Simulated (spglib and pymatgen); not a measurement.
# Nd6Ge3S14 structure problem

A powder of Nd6Ge3S14 is trigonal.

Simulated powder pattern, Fe Kα, λ = 1.93735 Å (kinematic, ideal powder, no thermal factors, no anomalous dispersion; the 18 strongest lines at most, above 1 %, up to 2θ = 90°):

```
2θ (°)  I/Imax (%)
------  ----------
23.03           19
25.21           27
29.23           36
31.91          100
33.55           24
39.06           18
43.13           18
44.41           36
45.17           20
46.33           38
47.06           35
50.61           34
52.42           26
62.16           20
63.63           20
66.31           13
79.19           13
87.79           14
```

What lattice and cell parameters give these lines?

Centring P, a = 10.252 Å, b = 10.252 Å, c = 5.795 Å, α = 90.00°, β = 90.00°, γ = 120.00°. Lines: 23.03° (1 0 -1 1)+(0 1 -1 1), 25.21° (2 0 -2 0), 29.23° (2 -1 -1 1)+(1 1 -2 1), 31.91° (2 0 -2 1)+(0 2 -2 1), 33.55° (2 1 -3 0)+(1 2 -3 0), 39.06° (0002), 43.13° (0 3 -3 1)+(3 0 -3 1), 44.41° (2 2 -4 0), 45.17° (1 1 -2 2)+(2 -1 -1 2), 46.33° (3 1 -4 0)+(1 3 -4 0), 47.06° (0 2 -2 2)+(2 0 -2 2), 50.61° (1 3 -4 1)+(4 -1 -3 1), 52.42° (2 1 -3 2)+(3 -2 -1 2), 62.16° (4 -1 -3 2)+(1 3 -4 2), 63.63° (4 1 -5 1)+(5 -4 -1 1), 66.31° (0 2 -2 3)+(2 0 -2 3), 79.19° (4 -1 -3 3)+(1 3 -4 3), 87.79° (1 5 -6 2)+(6 -1 -5 2). The structure behind the pattern has space group P3 (No. 143); the lines alone need not fix it.

Coordinates from mp-1220256 of the Materials Project (computed, not measured). Worked out with spglib and pymatgen to 0.01 Å.
